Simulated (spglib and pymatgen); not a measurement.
```
CELL_PARAMETERS angstrom
      5.61130     0.00000     0.00000
      0.26690     5.75139     0.00000
      1.40680     1.31341     6.29873
ATOMIC_POSITIONS crystal
  Zn 0.38700 0.25090 0.50010
  Zn 0.61300 0.74910 0.49990
  Zn 0.02810 0.74010 0.81170
  Zn 0.97190 0.25990 0.18830
  H  0.42910 0.92000 0.82050
  H  0.57090 0.08000 0.17950
  P  0.83700 0.25070 0.72330
  P  0.16300 0.74930 0.27670
  O  0.77570 0.99470 0.84720
  O  0.22430 0.00530 0.15280
  O  0.94180 0.38930 0.86540
  O  0.05820 0.61070 0.13460
  O  0.60120 0.37920 0.66540
  O  0.39880 0.62080 0.33460
  O  0.97050 0.75100 0.48670
  O  0.02950 0.24900 0.51330
  O  0.35780 0.89670 0.70220
  O  0.64220 0.10330 0.29780
```

Problem. Compute the reciprocal basis b1, b2, b3 (a_i·b_j = 2π δ_ij).

Solution. rows in 1/Å:
```
 1.1197  -0.0520  -0.2393
 0.0000   1.0925  -0.2278
 0.0000   0.0000   0.9975
```

Zone volume 1.220 Å⁻³.

Problem. Reduce the Γ-centred 8×8×8 Monkhorst–Pack mesh by symmetry and time reversal: how many points are left?

Solution. 260 of 512.

The structure is the DFT-relaxed one (GGA, GGA+U or r2SCAN) of Materials Project entry mp-722516. By spglib and pymatgen, symprec 0.01 Å.
